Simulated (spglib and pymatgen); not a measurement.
Here is the system:

```xyz
10
Lattice="-3.0473 3.0473 8.0755 3.0473 -3.0473 8.0755 3.0473 3.0473 -8.0755" Properties=species:S:1:pos:R:3 pbc="T T T"
Ba     0.0000     0.0000     7.3394
Ba     3.0473     0.0000     3.3016
Ba     0.0000     0.0000     0.8001
Ba     0.0000     3.0473     4.8379
S      1.9928     3.0473     2.2941
S      3.0473    -1.0545     6.3319
S      1.0545     0.0000    10.3696
S      3.0473     1.0545     6.3319
S      0.0000     3.0473     8.0618
S      0.0000     0.0000     4.0240
```

Task: Determine the space group and list the independent atoms.

Result: Tetragonal, point group 4mm, Pearson symbol tI20; the primitive cell holds 10 atoms. Sites, in one of the equivalent choices of origin:

Space group I4₁md (No. 109); a = b = 6.0946 Å, c = 16.1511 Å, α = β = γ = 90.00°

```tsv
atom	site	symmetry	x	y	z
Ba	4a	2mm.	0.0000	0.0000	0.2044
Ba	4a	2mm.	0.0000	0.0000	0.7995
S	8b	.m.	0.1730	0.0000	0.3920
S	4a	2mm.	0.0000	0.0000	0.9992
```

The structure is the DFT-relaxed one (GGA, GGA+U or r2SCAN) of Materials Project entry mp-28978. Analysis: spglib and pymatgen, 0.01 Å.
